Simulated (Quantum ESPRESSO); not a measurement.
# Energy and gap at +3 % biaxial strain: 1T-PbS2, 1 layer

How the rows were computed: Quantum ESPRESSO 7.5 driven by ASE, PBE, GBRV ultrasoft, ESM (bc1); atomic heights clamped; cell area 12.873 Å² at zero strain.

```
strain (%)  energy (meV a cell)  gap on the mesh (eV)
        −3                62.08                 0.723
      −1.5                13.98                 0.722
         0                 0.00                 0.717
      +1.5                15.87                 0.701
```

To predict: What are energy and gap at +3 %, and how stiff is the sheet?

By hand: About zero, E'' = (13.98 + 15.87 − 2 × 0.00)/1.5² = 13.27 meV per %² and E' = (15.87 − 13.98)/3 = 0.63 meV per %. With E = A K ε², where K = (C11 + C22)/2 + C12 (C11 + C12 for a hexagonal sheet), K = 13.27 × 10/(2 × 12.873) × 16.02 = 83 N/m. The parabola gives E(+3 %) = 0.00 + 3 × (0.63) + 4.5 × 13.27 = 61.6 meV. Continuing the last slope, the gap is 2 × 0.701 − 0.717 = 0.685 eV.

**Check.** E = 57.8 meV and the gap 0.680 eV. The parabola misses by +3.8 meV, too high, since bonds soften under tension. The gap's line misses by +0.005 eV.

Caveats: Clamped heights stiffen sheets with several planes. Semilocal gap, no spin-orbit coupling.

Measured cost: 6.2 min on 2 MPI ranks of Intel Xeon Platinum 8488C (Sapphire Rapids), shared host (Quantum ESPRESSO, whole script of 5 runs, PBE, PbS2, k-mesh 12×12×1, cutoff 40 Ry).

[Logs are printed without paths, hosts, clocks, repeated set-up lines and the standing remarks that a program may print on its own settings, such as how far it seeks lower states.]
